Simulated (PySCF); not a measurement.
Gas-phase reaction: SnH2F2 + 2 CHF2 + C4H6 (butadiene) ⇌ SnHF3 + 3 CH2CHF

Computed with PySCF and rigid-rotor harmonic-oscillator thermochemistry at 1 bar. † marks an energy on the PBE0/def2-TZVP geometry and frequencies. MP2 freezes the core. Open shells (unrestricted): CHF2 (multiplicity 2); the rest are closed-shell singlets. Sn: scalar-relativistic def2 core potential, no spin-orbit coupling. SnH2F2, CHF2, SnHF3: computed as isolated molecules; such fragments, hydroxides, amides, oligomers or adducts are transient or little studied in the gas. MP2 isn't extrapolated to the basis-set limit.

ωB97M-V/def2-TZVP† gives ΔH°(298 K) = -357 kJ.

Task: What do PBE/def2-TZVP†, MP2/def2-SVP†, ωB97X-V/def2-TZVP† give?

Result: PBE/def2-TZVP†: -333 kJ; MP2/def2-SVP†: -330 kJ; ωB97X-V/def2-TZVP†: -341 kJ. For scale, ΔH°(298 K) is -357 kJ at this level, -341 kJ at ωB97X-V/def2-TZVP†, and runs from -388 to -243 kJ over the 18 levels computed.
